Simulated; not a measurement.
The structure below was handed to an optimiser as a first guess. Al(Me)(OH)2, multiplicity 3.

```xyz
9

Al     0.4093     0.3756     0.0531
C     -1.0858    -0.8797    -0.0702
H     -0.7645    -1.7991    -0.5795
H     -1.9171    -0.5343    -0.6738
H     -1.3973    -1.2008     0.9012
O      0.2706     1.8023    -0.7769
H      0.2353     2.6260    -1.2252
O      1.7650    -0.0565     0.9449
H      2.4844    -0.3336     1.4264
```
Charge 0, spin multiplicity 3.

Method: PBE0/def2-TZVP, unrestricted.

After 27 energy evaluations the energy has fallen by 76.7 kcal/mol and it ends as a complex of AlH2O2 + CH3 (closest contact H3···O8 2.9 Å). Against the intended bonding: No longer counted as bonds: Al1–C2 (1.96 → 3.08 Å). The end point (Cs): minimum of the loosely bound pieces.

Final geometry:
```xyz
9

Al     0.7593     1.0805     0.5954
C     -1.2460    -1.1434    -0.1430
H     -0.3697    -1.7754    -0.1153
H     -1.4472    -0.5487    -1.0225
H     -1.9756    -1.1950     0.6534
O      0.3161     1.7548    -0.9082
H     -0.2454     2.5276    -0.9535
O      1.9162    -0.1732     0.5445
H      2.2922    -0.5273     1.3494
```

At this level the state lies 81.7 kcal/mol above the end found at multiplicity 1. At the end point <S²> = 2.01. Which piece holds the spin is not read from the run. Distances between the pieces and their soft modes are only loosely converged. Bonds are judged by distance (1.2 times the sum of covalent radii, 1.32 for bridging hydrogen, 1.5 where pieces are held stiffly; atoms across a flat four-ring of two O, N, S or halogen bridges, and doubly bridged s-block atoms, are not joined).
